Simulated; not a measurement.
Worked example: self-consistent single point of K2LiAlF6 (Fm-3m, 10 atoms in the cell) in the unnamed code.

Level of theory: PBEsol, default PAW files made with PBE (plane waves; the unnamed code).

```xyz
10
Lattice="0.0000 3.9767 3.9767 3.9767 0.0000 3.9767 3.9767 3.9767 0.0000" Properties=species:S:1:pos:R:3 pbc="T T T"
K      1.9884     1.9884     1.9884
K      5.9651     5.9651     5.9651
Li     3.9767     3.9767     3.9767
Al     0.0000     0.0000     0.0000
F      1.9955     3.9767     3.9767
F      5.9580     3.9767     3.9767
F      3.9767     1.9955     3.9767
F      3.9767     5.9580     3.9767
F      3.9767     3.9767     1.9955
F      3.9767     3.9767     5.9580
```

Reference input (self-consistent single point, DFT, PBEsol, plane waves, default PAW files made with PBE): basis.ecutwfc = 30.9 Ry; kpoints.mp_grid.grid = 5 5 5; hamiltonian.xc = pbesol; hamiltonian.pseudopotentials = {kind: paw} (the program's default PAW files); scf.occupations.method = cold; scf.occupations.width = 0.0073 Ry. This run's input differs from it in these lines:

Input for the unnamed code:
```diff
@@ -18,3 +18,3 @@
 basis:
-  ecutwfc: 30.9 Ry
+  ecutwfc: 18.4 Ry
 kpoints:
```

The program printed (abridged):

```
SCF iter   1: F=—  HF=-8560.432220 eV  |F-HF|=—  |Δ(HF+E_count)|=         —  Δρ=9.13e-2  dr2=3.41e0  ethr=1.77e-3  ⟨swp⟩=7.3  Hψ=2003  notcnv=0  defer=21
all-band conjugate gradients solve this SCF's bands
preconditioner: auto → Resta (q_TF=auto, 2.450 Å⁻¹)
SCF iter   2: F=—  HF=-8559.321633 eV  |F-HF|=—  |Δ(HF+E_count)|=    1.11e0  S|Δr|=    0.00e0  Δρ=2.24e-2  dr2=2.02e-1  ethr=1.77e-3  ⟨swp⟩=2.5  Hψ=879  notcnv=0  defer=36
   [... lines left out ...]
SCF iter   5: F=—  HF=-8559.329401 eV  |F-HF|=—  |Δ(HF+E_count)|=   3.88e-5  S|Δr|=    0.00e0  Δρ=6.02e-5  dr2=2.76e-6  ethr=2.49e-7  ⟨swp⟩=2.0  Hψ=564  notcnv=0  defer=36
SCF iter   6: F=—  HF=-8559.329588 eV  |F-HF|=—  |Δ(HF+E_count)|=   1.87e-4  S|Δr|=    0.00e0  Δρ=1.36e-5  dr2=1.95e-7  ethr=1.52e-10  ⟨swp⟩=11.1  Hψ=2140  notcnv=0
SCF iter   7: F=-8559.329588 eV  HF=-8559.329588 eV  |F-HF|=3.44e-9  |Δ(HF+E_count)|=   2.55e-8  S|Δr|=    0.00e0  Δρ=2.46e-6  dr2=6.18e-9  ethr=1.52e-10  ⟨swp⟩=4.0  Hψ=1207  notcnv=0
SCF 1 converged in 7 iterations: F = -8559.329588 eV  dr2 = 6.18e-9
Stability not checked (fill_not_monotonic)
Free energy (F): -8559.329588 eV
Internal energy: -8559.329588 eV  (E = F + TS)
E sigma→0 (E₀):  -8559.329588 eV
Fermi energy:    5.009022 eV
--- Forces (eV/Å), atoms counted from 1 ---
  atom   1  K      0.00000000    -0.00000000     0.00000000
  atom   2  K     -0.00000000     0.00000000    -0.00000000
  atom   3  Li     0.00000000    -0.00000000    -0.00000000
  atom   4  Al    -0.00000000     0.00000000    -0.00000000
  atom   5  F     -2.37237903    -0.00000000     0.00000000
   [... lines left out ...]
  atom  10  F      0.00000000     0.00000000     2.37237903
--- Stress (GPa, compression-positive) ---
      -11.961875      -0.000000       0.000000
        0.000000     -11.961875       0.000000
       -0.000000       0.000000     -11.961875
  P = ⅓ Tr σ = -11.9619 GPa (-119.619 kbar)
  The stress holds the Pulay correction. Without it, at fixed plane waves, as pw.x and ABINIT print it: P = -111.8043 GPa
```

The run converged in 7 iterations. Against the reference run the free energy goes up by 1.72 eV/atom, the pressure goes from -8.27 to -11.96 GPa, the largest force goes from 2.261 to 2.372 eV/Å and the gap on the mesh goes from 6.425 to 6.508 eV.

The starting cell was generated: these elements placed on a structure prototype, without a prior relaxation; it need not be a known phase or ordering of this composition. Forces in this geometry exceed 1 eV/Å. The unnamed code's pressure includes its estimate of the finite-basis (Pulay) stress. Without the estimate this run gives -111.80 GPa. The cutoff lies below the one recommended for these files.
